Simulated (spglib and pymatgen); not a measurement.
# GaNi2BO5 in Pbam

Space group Pbam (No. 55); a = 9.2325 Å, b = 12.1477 Å, c = 2.9630 Å, α = β = γ = 90.00°

```
atom  site  symmetry       x       y       z
----  ----  --------  ------  ------  ------
Ga      4g       ..m  0.2387  0.1156  0.0000
Ni      4h       ..m  0.4993  0.2182  0.5000
Ni      2b     ..2/m  0.5000  0.5000  0.5000
Ni      2c     ..2/m  0.0000  0.5000  0.0000
B       4g       ..m  0.2718  0.3610  0.0000
O       4g       ..m  0.3484  0.4591  0.0000
O       4h       ..m  0.1095  0.1435  0.5000
O       4g       ..m  0.1231  0.3596  0.0000
O       4h       ..m  0.3807  0.0782  0.5000
O       4g       ..m  0.3467  0.2621  0.0000
```

Question: Decompose the zone-centre vibrations into irreducible representations and say which are IR or Raman active.

Answer: Point group mmm, 36 atoms in the primitive cell, 108 modes. Γ = 16Ag + 16B1g + 8B2g + 8B3g + 10Au + 10B1u + 20B2u + 20B3u. Acoustic: B1u + B2u + B3u. IR active: 9B1u + 19B2u + 19B3u. Raman active: 16Ag + 16B1g + 8B2g + 8B3g. Silent: 10Au. (Labels as in phonopy's character tables, standard setting.)

Coordinates from mp-505076 of the Materials Project (computed, not measured). By spglib and pymatgen, symprec 0.01 Å.
